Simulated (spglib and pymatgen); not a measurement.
```
ZnCu2
1.0
    2.58383     0.00000     0.00000
   -1.29191     2.23766     0.00000
    0.00000     0.00000     6.29337
Zn Cu
1 2
Direct
  0.00000   0.00000   0.00000
  0.33333   0.66667   0.66214
  0.66667   0.33333   0.33786
```

Question: Give the reciprocal lattice vectors (with 2π) and the volume of the Brillouin zone.

Answer: rows in 1/Å:
```
2.4317  1.4040  0.0000
0.0000  2.8079  0.0000
0.0000  0.0000  0.9984
```

Zone volume 6.817 Å⁻³.

Question: How many irreducible k-points remain of a Γ-centred 12×12×4 mesh, with time reversal?

Answer: 69 of 576.

Structure: Materials Project mp-1215401, relaxed with DFT. By spglib and pymatgen, symprec 0.01 Å.
